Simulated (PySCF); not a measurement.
Gas-phase reaction: 2 GaNH2 + 5 O = Ga2O + N2 + 2 H2O2

Method: PySCF energies (xtb for GFN2) plus ideal-gas RRHO corrections (1 bar). † marks an energy on the PBE0/def2-TZVP geometry and frequencies; other levels use their own. MP2 and CCSD(T) freeze the core. Open shells (unrestricted): O (multiplicity 3); the rest are closed-shell singlets. GFN2 has no spin-polarisation term. Spin-orbit splitting is ignored; it lowers the true energy and changes the entropy of O. Ga: all electrons, no relativistic terms. GaNH2: computed as isolated molecules; such fragments, hydroxides, amides, oligomers or adducts are transient or little studied in the gas. MP2 isn't extrapolated to the basis-set limit. CCSD(T) isn't extrapolated to the basis-set limit. Warning, point group unlike the PBE0 one: H2O2 (GFN2-xTB).

```tsv
level	ΔH°(298 K), kJ
BLYP/def2-TZVP†	-1860
CCSD(T)/def2-TZVPP†	-1708
GFN2-xTB	?
M06-2X/def2-TZVP†	?
MP2/def2-TZVPP†	-1858
PBE/def2-SVP	-1944
PBE0/def2-QZVP†	-1731
LDA/def2-TZVP†	?
ωB97M-V/def2-TZVP†	-1782
ωB97X-V/def2-TZVP†	?
```

Q: Fill in the missing entries.

A: 
- GFN2-xTB, ΔH°(298 K), kJ: -3466
- M06-2X/def2-TZVP†, ΔH°(298 K), kJ: -1776
- LDA/def2-TZVP†, ΔH°(298 K), kJ: -2305
- ωB97X-V/def2-TZVP†, ΔH°(298 K), kJ: -1776
